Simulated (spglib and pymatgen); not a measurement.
Simulated powder pattern, Cu Kα, λ = 1.54184 Å (kinematic, ideal powder, no thermal factors, no anomalous dispersion; the 14 strongest lines at most, above 1 %, up to 2θ = 90°):

```csv
2θ (°),I/Imax (%)
17.12,3.2
33.49,100
34.64,29
39.20,75
52.24,2.1
55.87,27
57.42,24
66.73,15
67.43,27
68.83,12
70.37,14
73.09,3.5
75.06,1.7
84.28,8.1
```

**Question.** Which structure gives this pattern?
A. Hf2InC, P6₃/mmc (No. 194), a = b = 3.3101 Å, c = 14.7734 Å, α = β = 90.00°, γ = 120.00°
B. Hf2HC, R-3m, hexagonal axes (No. 166), a = b = 3.2913 Å, c = 15.5352 Å, α = β = 90.00°, γ = 120.00°
C. Y2H2C, P-3m1 (No. 164), a = b = 3.6659 Å, c = 5.9976 Å, α = β = 90.00°, γ = 120.00°
D. Hf(VH2)2, I4₁/a, origin choice 1 (No. 88), a = b = 5.3886 Å, c = 7.8030 Å, α = β = γ = 90.00°

**Answer.** B, Hf2HC, R-3m, hexagonal axes (No. 166), a = b = 3.2913 Å, c = 15.5352 Å, α = β = 90.00°, γ = 120.00°

Other candidates: Y2H2C, DFT-relaxed, Materials Project mp-644278; Hf(VH2)2, DFT-relaxed, Materials Project mp-976724; Hf2InC, DFT-relaxed, Materials Project mp-22156.

The structure is the DFT-relaxed one (GGA, GGA+U or r2SCAN) of Materials Project entry mp-1224333. Worked out with spglib and pymatgen to 0.01 Å.
